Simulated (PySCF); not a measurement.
Gas-phase reaction: 3 C4H10 (isobutane) → 4 C3H5 (allyl) + 5 H2

Computed with PySCF and rigid-rotor harmonic-oscillator thermochemistry at 1 bar. The comparison is the NASA 1993 polynomial table, which mixes measured and estimated data. † marks an energy on the PBE0/def2-TZVP geometry and frequencies. Open shells (unrestricted): C3H5 (allyl) (multiplicity 2); the rest are closed-shell singlets. The table's entry may be an old estimate for C3H5 (allyl) (not checked at source).

ωB97X-V/def2-TZVP† gives ΔH°(298 K) = 1122.7 kJ.

Problem. What does BLYP/def2-TZVP† give, and where does the table lie?

Solution. BLYP/def2-TZVP†: 848.0 kJ. Table: 1081.0 kJ.
